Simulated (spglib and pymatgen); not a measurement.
Total pair distribution g(r) of the ideal crystal, all pairs weighted alike, broadened by a Gaussian of σ = 0.08 Å:

```
r (Å) | g(r)
      3.2 |  0.00
      3.3 |  0.05
      3.4 | #### 1.36
      3.5 | ####################### 8.46
      3.6 | ############################## 11.07
      3.7 | ######## 3.04
      3.8 |  0.18
      3.9 |  0.00
      4.0 |  0.00
      4.1 |  0.00
      4.2 |  0.00
      4.3 |  0.00
      4.4 |  0.00
      4.5 |  0.00
      4.6 |  0.00
      4.7 |  0.00
      4.8 |  0.03
      4.9 | # 0.55
      5.0 | ####### 2.52
      5.1 | ####### 2.42
      5.2 | # 0.49
      5.3 |  0.02
      5.4 |  0.00
      5.5 |  0.00
      5.6 |  0.00
      5.7 |  0.00
      5.8 |  0.00
      5.9 |  0.02
      6.0 | ## 0.59
```

Pick the candidate that matches the pair distribution.
A. Ca3Pb, Pm-3m (No. 221), a = b = c = 5.0499 Å, α = β = γ = 90.00°
B. CaPb3, Pm-3m (No. 221), a = b = c = 4.9175 Å, α = β = γ = 90.00°
C. PbI2, P6₃mc (No. 186), a = b = 4.6178 Å, c = 14.5512 Å, α = β = 90.00°, γ = 120.00°
D. CaSe, Fm-3m (No. 225), a = b = c = 5.9405 Å, α = β = γ = 90.00°

A, Ca3Pb, Pm-3m (No. 221), a = b = c = 5.0499 Å, α = β = γ = 90.00°

Other candidates: PbI2, DFT-relaxed, Materials Project mp-567503; CaPb3, DFT-relaxed, Materials Project mp-20549; CaSe, DFT-relaxed, Materials Project mp-1415.

Structure: Materials Project mp-30479, relaxed with DFT. By spglib and pymatgen, symprec 0.01 Å.
